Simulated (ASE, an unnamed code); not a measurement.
TiO2, cell Ti24O48, brought to this temperature after a much hotter stage [in the run: it was liquid; mean temperature 2244 K (target 2290 K); density 2.99 g/cm³, volume +42 % from the start crystal's; mean pressure 2.1 GPa against a target of 0], 2290 K. 24 frames were taken from MD with PBE in the unnamed code and computed both with PBE and with ASE with the machine-learned potential CHGNet 0.3.0.

```yaml
plane_wave_cutoff: 420 eV
k-points: Γ only
Fermi-Dirac width: 0.197 eV
spin: not polarised; no spin-orbit coupling
```

The cell was prepared with CHGNet: melt: 1200 steps of 1.0 fs, 3597 K, NVT (Langevin); cool: 300 steps of 1.0 fs, 3597 to 2433 K, NVT (Langevin); cool: 600 steps of 1.0 fs, 2433 to 2290 K, Langevin with a Berendsen-type barostat every 10 steps; settle: 1200 steps of 1.0 fs, 2290 K, Langevin with a Berendsen-type barostat every 10 steps; hold: 300 steps, 2290 K, NVT (Langevin) at the mean cell. DFT then ran 330 Langevin steps, with the cell rescaled towards the target pressure between stages. Atoms moved only 1.0 Å² (mean square) in the hot stage, so mixing may be incomplete. The cell wasn't fully relaxed to the target pressure: the run's mean is 2.1 GPa. On the run's last frame a denser k-mesh moved the forces by 0.016 eV/Å rms, the static pressure by 0.00 GPa and the free energy by -1 meV/atom, which is about how far such values are converged. Warnings of the run: stress scf threshold loose, symmetry auto disabled.

How well does the machine-learned potential reproduce the DFT forces, energies and pressure here?


```json
{
  "rms force component in DFT": "1.77 eV/Å",
  "rms force difference, CHGNet less DFT": "0.305 eV/Å",
  "relative_force_difference": "17 %",
  "slope of CHGNet against DFT forces": "1.03",
  "rms_difference_of_relative_energies": "5.3 meV/atom",
  "spread of DFT energies over the frames": "22.9 meV/atom",
  "static pressure, CHGNet less DFT": "+0.45 GPa",
  "force_difference_by_element": "O 0.267, Ti 0.369 eV/Å"
}
```
Forces are off by 17 % of their rms size. The potential was trained on another code's PBE and PBE+U relaxation paths of database crystals (MPtrj), so part of the difference is that of settings: a denser k-mesh moves the DFT forces of one frame by 0.016 eV/Å rms and its pressure by 0.00 GPa.
